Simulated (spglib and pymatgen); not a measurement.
Space group R3m, hexagonal axes (No. 160); a = 4.2253 Å, b = 4.2253 Å, c = 10.3558 Å, α = 90.00°, β = 90.00°, γ = 120.00°

| atom | site | symmetry | x | y | z |
|---|---|---|---|---|---|
| Pb | 3a | 3m | 0.0000 | 0.0000 | 0.9806 |
| S | 3a | 3m | 0.0000 | 0.0000 | 0.4750 |

The cell is strained by +3 % along [001]; perpendicular directions and fractional coordinates are kept.

### Question
Give the symmetry of the changed crystal and its independent sites.

### Answer
Trigonal, point group 3m (order 6, from 6), Pearson symbol hR2. Geometry alone; nothing is said of energy. Sites in one of the equivalent settings:

Space group R3m, hexagonal axes (No. 160); a = b = 4.2253 Å, c = 10.6664 Å, α = β = 90.00°, γ = 120.00°

```csv
atom,site,symmetry,x,y,z
Pb,3a,3m,0.0000,0.0000,0.9806
S,3a,3m,0.0000,0.0000,0.4750
```

Structure: Materials Project mp-1057015, relaxed with DFT. Worked out with spglib and pymatgen to 0.01 Å.
